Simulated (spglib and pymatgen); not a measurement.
Space group Cmmm (No. 65); a = 6.4727 Å, b = 6.6977 Å, c = 3.0751 Å, α = 90.00°, β = 90.00°, γ = 90.00°

```tsv
atom	site	symmetry	x	y	z
Fe	2c	mmm	0.0000	0.5000	0.5000
Sb	2a	mmm	0.0000	0.0000	0.0000
O	4g	2mm	0.3026	0.0000	0.0000
O	4j	m2m	0.5000	0.3071	0.5000
```

Problem. Decompose the zone-centre vibrations into irreducible representations and say which are IR or Raman active.

Solution. Point group mmm, 6 atoms in the primitive cell, 18 modes. Γ = 2Ag + 2B1g + B2g + B3g + 4B1u + 4B2u + 4B3u. Acoustic: B1u + B2u + B3u. IR active: 3B1u + 3B2u + 3B3u. Raman active: 2Ag + 2B1g + B2g + B3g. Silent: none. (Labels as in phonopy's character tables, standard setting.)

Problem. Can this crystal be polar, piezoelectric or chiral, and how many independent tensor components has it?

Solution. 
| Item | Value |
|---|---|
| Point group | mmm |
| Centre of inversion | yes |
| Chiral (Sohncke) group | no |
| Spontaneous polarisation | forbidden |
| Dielectric tensor | 3 independent; non-zero ε11, ε22, ε33 |
| Piezoelectric tensor | all zero |
| Elastic tensor | 9 independent; non-zero C11, C12, C13, C22, C23, C33, C44, C55, C66 |

(Cartesian frame: a along x, b in the xy plane; Voigt indices.)

Coordinates from mp-674490 of the Materials Project (computed, not measured). By spglib and pymatgen, symprec 0.01 Å.
